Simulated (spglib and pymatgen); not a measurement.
Simulated powder pattern, Cu Kα, λ = 1.54184 Å (kinematic, ideal powder, no thermal factors, no anomalous dispersion; the 14 strongest lines at most, above 1 %, up to 2θ = 90°):

| 2θ (°) | I/Imax (%) |
|---|---|
| 28.11 | 19 |
| 29.38 | 30 |
| 30.27 | 16 |
| 32.66 | 100 |
| 33.42 | 69 |
| 34.22 | 92 |
| 42.97 | 15 |
| 48.58 | 25 |
| 51.57 | 16 |
| 52.70 | 25 |
| 53.98 | 13 |
| 64.99 | 13 |
| 66.35 | 11 |
| 68.73 | 17 |

**Question.** Pick the candidate that matches the pattern.
(A) CeO2, Fm-3m (No. 225), a = b = c = 5.4675 Å, α = β = γ = 90.00°
(B) CeSb2, Cmce (No. 64), a = 6.3142 Å, b = 6.1882 Å, c = 18.2037 Å, α = β = γ = 90.00°
(C) CeO, Fm-3m (No. 225), a = b = c = 4.9663 Å, α = β = γ = 90.00°
(D) Ce5Sb3, P6₃/mcm (No. 193), a = b = 9.2888 Å, c = 6.3479 Å, α = β = 90.00°, γ = 120.00°

**Answer.** D, Ce5Sb3, P6₃/mcm (No. 193), a = b = 9.2888 Å, c = 6.3479 Å, α = β = 90.00°, γ = 120.00°

Other candidates: CeO2, DFT-relaxed, Materials Project mp-20194; CeSb2, DFT-relaxed, Materials Project mp-1102986; CeO, DFT-relaxed, Materials Project mp-10688.

The structure is the DFT-relaxed one (GGA, GGA+U or r2SCAN) of Materials Project entry mp-1188999. Analysis: spglib and pymatgen, 0.01 Å.
